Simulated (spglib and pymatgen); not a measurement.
Film: Sc2CO, R-3m, hexagonal axes (No. 166), a = b = 3.2428 Å, c = 15.8702 Å, α = β = 90.00°, γ = 120.00°.

Substrate: Si, Fd-3m, origin choice 1 (No. 227), a = b = c = 5.4437 Å, α = β = γ = 90.00°; face (001).

Question: Find a small coincidence cell for low-index faces of Sc2CO on Si (001), and its misfit.

Answer: One answer among several that fit: lattice matching after Zur and McGill, cells up to 250 Å², about 3 % in length and 1 % in angle, strain as put on the film; geometry alone, chemistry at the interface ignored.

```tsv
film face	film meshes	substrate meshes	area (Å²)	side 1 (Å)	side 2 (Å)	angle (°)	strain 1 (%)	strain 2 (%)
(001)	18	11	163.0	8.61	19.25	79.7	+0.3	-1.1
(100)	none	–	–	–	–	–	–	–
(110)	3	6	88.9	5.44	16.33	90.0	-3.0	+2.8
(012)	5	6	88.9	5.44	16.33	90.0	-3.0	+0.7
```

Si: The structure is the DFT-relaxed one (GGA, GGA+U or r2SCAN) of Materials Project entry mp-149.

The structure is the DFT-relaxed one (GGA, GGA+U or r2SCAN) of Materials Project entry mp-1219429. By spglib and pymatgen, symprec 0.01 Å.
